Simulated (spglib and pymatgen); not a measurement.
**Ba$_{6}$Mg$_{7}$H$_{26}$ in Immm**

Space group Immm (No. 71); a = 5.7980 Å, b = 11.9398 Å, c = 14.9440 Å, α = β = γ = 90.00°

```
atom  site  symmetry       x       y       z
----  ----  --------  ------  ------  ------
Ba      8l       m..  0.0000  0.2405  0.3525
Ba      4i       mm2  0.0000  0.0000  0.1438
Mg      4j       mm2  0.0000  0.5000  0.2181
Mg      4g       m2m  0.0000  0.2419  0.0000
Mg      4f       2mm  0.2459  0.0000  0.5000
Mg      2b       mmm  0.5000  0.0000  0.0000
H      16o         1  0.2697  0.1117  0.2548
H       8n       ..m  0.2498  0.1147  0.0000
H       8n       ..m  0.2639  0.3380  0.0000
H       8l       m..  0.0000  0.2251  0.1268
H       4i       mm2  0.0000  0.0000  0.4112
H       4j       mm2  0.0000  0.5000  0.0867
H       4j       mm2  0.5000  0.0000  0.1287
```

Problem. Do the factor-group analysis of the Γ-point phonons.

Solution. Point group mmm, 39 atoms in the primitive cell, 117 modes. Γ = 18Ag + 11B1g + 13B2g + 15B3g + 7Au + 17B1u + 19B2u + 17B3u. Acoustic: B1u + B2u + B3u. IR active: 16B1u + 18B2u + 16B3u. Raman active: 18Ag + 11B1g + 13B2g + 15B3g. Silent: 7Au. (Labels as in phonopy's character tables, standard setting.)

Coordinates from mp-697671 of the Materials Project (computed, not measured). Analysis: spglib and pymatgen, 0.01 Å.
